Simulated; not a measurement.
An unreduced description of a crystal follows.

```yaml
crystal:
  lattice:
    - [-0.72867, 1.22580, -3.83880]
    - [8.59979, 5.16359, 0.01643]
    - [3.27998, 1.04756, -4.65662]
  atoms:
    - { symbol: Ge, position: [0.34544, 0.41421, 0.70341] }
    - { symbol: Ge, position: [0.34544, 0.91421, 0.20341] }
    - { symbol: Y, position: [0.34544, 0.91421, 0.70341] }
    - { symbol: Y, position: [0.34544, 0.41421, 0.20341] }
```

Question: What is the symmetry of this crystal? Give space group, standard cell and sites.

Answer: Cubic, point group m-3m, Pearson symbol cF8, rock salt structure; the primitive cell holds 2 atoms. Sites, in one of the equivalent choices of origin:

Space group Fm-3m (No. 225); a = b = c = 5.791 Å, α = β = γ = 90.00°

| atom | site | symmetry | x | y | z |
|---|---|---|---|---|---|
| Ge | 4a | m-3m | 0.0000 | 0.0000 | 0.0000 |
| Y | 4b | m-3m | 0.5000 | 0.5000 | 0.5000 |

Relaxed structure: PBEsol, not spin-polarised, no dispersion term. These elements were put into this structure type; it need not be a real phase. (spglib and pymatgen; tolerance 0.01 Å.)
